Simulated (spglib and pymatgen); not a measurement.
A powder of NaCaLaF₆ is trigonal.

Simulated powder pattern, Cu Kα1, λ = 1.54056 Å (kinematic, ideal powder, no thermal factors, no anomalous dispersion; the 18 strongest lines at most, above 1 %, up to 2θ = 90°):

```tsv
2θ (°)	I/Imax (%)
16.58	100
23.47	11
28.87	80
28.93	54
33.52	17
37.58	35
41.33	73
44.85	16
48.00	12
51.13	19
51.23	58
51.26	28
59.81	11
67.79	14
67.87	13
72.85	12
82.61	9.6
82.69	18
```

Problem. Assign Miller indices and find the cell.

Solution. Centring P, a = b = 6.1683 Å, c = 3.7878 Å, α = β = 90.00°, γ = 120.00°. Lines: 16.58° (1 0 -1 0), 23.47° (0001), 28.87° (0 1 -1 1)+(1 0 -1 1), 28.93° (1 1 -2 0), 33.52° (2 0 -2 0), 37.58° (2 -1 -1 1)+(1 1 -2 1), 41.33° (2 0 -2 1)+(0 2 -2 1), 44.85° (1 2 -3 0)+(2 1 -3 0), 48.00° (0002), 51.13° (1 0 -1 2)+(0 1 -1 2), 51.23° (1 2 -3 1)+(3 -2 -1 1), 51.26° (3 0 -3 0), 59.81° (0 2 -2 2)+(2 0 -2 2), 67.79° (3 -1 -2 2)+(1 2 -3 2), 67.87° (3 1 -4 1)+(4 -1 -3 1), 72.85° (3 0 -3 2)+(0 3 -3 2), 82.61° (1 3 -4 2)+(4 -1 -3 2), 82.69° (5 -3 -2 1)+(3 2 -5 1). The structure behind the pattern has space group P3 (No. 143); the lines alone need not fix it.

Coordinates from mp-1246093 of the Materials Project (computed, not measured). (spglib and pymatgen; tolerance 0.01 Å.)
